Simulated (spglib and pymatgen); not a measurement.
Given:

```xyz
22
Lattice="4.0178 2.3197 6.9721 -4.0178 2.3197 6.9721 0.0000 -4.6394 6.9721" Properties=species:S:1:pos:R:3 pbc="T T T"
Ho     0.0000     0.0000    10.4582
Ho     0.0000     0.0000     0.0000
Al    -0.8647    -1.3575    13.3239
Al     0.8647     1.3575     7.5924
Al     1.6080    -0.0701    13.3239
Al    -1.6080     0.0701     7.5924
Al    -0.7433     1.4276    13.3239
Al     0.7433    -1.4276     7.5924
Al    -0.7433     3.2118    11.0785
Al     0.7433    -3.2118     9.8379
Al     3.1531    -0.9622    11.0785
Al    -3.1531     0.9622     9.8379
Al    -2.4098    -2.2496    11.0785
Al     2.4098     2.2496     9.8379
Al     0.0000     0.0000     5.2291
Al     0.0000     0.0000    15.6873
Au     2.7128    -0.0593     8.7152
Au    -2.7128     0.0593    12.2012
Au    -1.3050     2.3790     8.7152
Au     1.3050    -2.3790    12.2012
Au    -1.4078    -2.3197     8.7152
Au     1.4078     2.3197    12.2012
```

Q: Determine the space group and list the independent atoms.

A: Trigonal, point group -3m, Pearson symbol hR22; the primitive cell holds 22 atoms. Sites, in one of the equivalent choices of origin:

Space group R-3c, hexagonal axes (No. 167); a = b = 8.0356 Å, c = 20.9164 Å, α = β = 90.00°, γ = 120.00°

```tsv
atom	site	symmetry	x	y	z
Ho	6b	-3.	0.0000	0.0000	0.0000
Al	36f	1	0.0101	0.2051	0.1370
Al	6a	32	0.0000	0.0000	0.2500
Au	18e	.2	0.3248	0.3248	0.7500
```

Coordinates from mp-16621 of the Materials Project (computed, not measured). Worked out with spglib and pymatgen to 0.01 Å.
